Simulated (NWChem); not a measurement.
```csv
,SMILES,formula,geometry optimised at
A,[SiH3][Mg][I],MgSiH3I,PBE0/def2-SVP
B,[SiH3][Pb][Br],"PbSiH3Br, singlet",PBE0/def2-SVP
C,[CH3][Al]([Cl])[I],CH3AlClI,PBE0/def2-SVP
D,O[SeH],H2SeO,PBE0/def2-SVP
```

**Question.** Rank by dipole moment, lowest first, as NWChem gives it at OLYP/def2-SVP; def2 core potentials past Kr.

**Answer.** A (1.07 D), D (1.58 D), C (1.85 D), B (3.46 D)
